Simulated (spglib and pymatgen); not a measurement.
```yaml
crystal:
  lattice:
    - [3.65461, -7.29624, 0.00000]
    - [3.65461, 7.29624, 0.00000]
    - [-2.17572, 0.00000, 13.65977]
  atoms:
    - { symbol: Nb, position: [0.12839, 0.00731, 0.65638] }
    - { symbol: Nb, position: [0.87161, 0.99269, 0.34362] }
    - { symbol: Nb, position: [0.99269, 0.87161, 0.84362] }
    - { symbol: Nb, position: [0.00731, 0.12839, 0.15638] }
    - { symbol: Se, position: [0.03863, 0.66431, 0.70533] }
    - { symbol: Se, position: [0.96137, 0.33569, 0.29467] }
    - { symbol: Se, position: [0.33569, 0.96137, 0.79467] }
    - { symbol: Se, position: [0.66431, 0.03863, 0.20533] }
    - { symbol: I, position: [0.05365, 0.24963, 0.53327] }
    - { symbol: I, position: [0.94635, 0.75037, 0.46673] }
    - { symbol: I, position: [0.75037, 0.94635, 0.96673] }
    - { symbol: I, position: [0.24963, 0.05365, 0.03327] }
    - { symbol: I, position: [0.50985, 0.22439, 0.59035] }
    - { symbol: I, position: [0.49015, 0.77561, 0.40965] }
    - { symbol: I, position: [0.77561, 0.49015, 0.90965] }
    - { symbol: I, position: [0.22439, 0.50985, 0.09035] }
    - { symbol: I, position: [0.19813, 0.30109, 0.80643] }
    - { symbol: I, position: [0.80187, 0.69891, 0.19357] }
    - { symbol: I, position: [0.69891, 0.80187, 0.69357] }
    - { symbol: I, position: [0.30109, 0.19813, 0.30643] }
```

Problem. Compute the reciprocal basis b1, b2, b3 (a_i·b_j = 2π δ_ij).

Solution. rows in 1/Å:
```
 0.8596  -0.4306   0.1369
 0.8596   0.4306   0.1369
 0.0000   0.0000   0.4600
```

Zone volume 0.3405 Å⁻³.

Problem. How many irreducible k-points remain of a Γ-centred 4×4×2 mesh, with time reversal?

Solution. 14 of 32.

The structure is the DFT-relaxed one (GGA, GGA+U or r2SCAN) of Materials Project entry mp-541817. (spglib and pymatgen; tolerance 0.01 Å.)
